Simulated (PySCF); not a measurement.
PySCF 2.14.0, MP2 (frozen core)/cc-pvdz: Ca(OH)(mal)(OH2)2 ([OH][Ca]1(<-[OH2])(<-[OH2])[O]C=CC=[O]->1), 17 atoms. The geometry is a generated start, not checked to be a minimum at this level.

```yaml
task: mp2
basis: cc-pvdz
two_electron_scheme: exact four-centre integrals
frozen_core: true
mf.init_guess: minao (default)
mf.DIIS: CDIIS (default)
mf.diis_space: 8 (default)
mf.conv_tol: 1e-09 (default)
basis functions (reference run): 179
```

On 4 threads, 1 BLAS thread. Build: conda-forge: OpenMP (GNU), OpenBLAS with its own threads, libcint, Libxc. Single runs; times are not shown.

Values of mol.max_memory tried: 8000 MB, 4000 MB, 2000 MB, 1000 MB, 500 MB, 300 MB, 200 MB.

**Question.** How low can the memory setting go, and what changes on the way?

**Answer.** It runs down to 200 MB, the lowest tried, with the same result. At 8000 MB: SCF integrals in memory, transformation in memory. From 1000 MB down: direct SCF, transformation through a file.

```
mol.max_memory                                               path  peak memory
--------------  -------------------------------------------------  -----------
8000 MB         SCF integrals in memory, transformation in memory      1.6 GiB
4000 MB         SCF integrals in memory, transformation in memory      1.6 GiB
2000 MB         SCF integrals in memory, transformation in memory      1.6 GiB
1000 MB                 direct SCF, transformation through a file      1.1 GiB
500 MB                  direct SCF, transformation through a file      1.1 GiB
300 MB                  direct SCF, transformation through a file      1.1 GiB
200 MB                  direct SCF, transformation through a file      1.1 GiB
```

Peak memory is the kernel's count for the largest process, libraries included and scratch files not. The peak passes the setting at 1000 MB, 500 MB, 300 MB, 200 MB: it is no hard cap. MP2's transformation through a file may take 2000 MB even at lower settings.
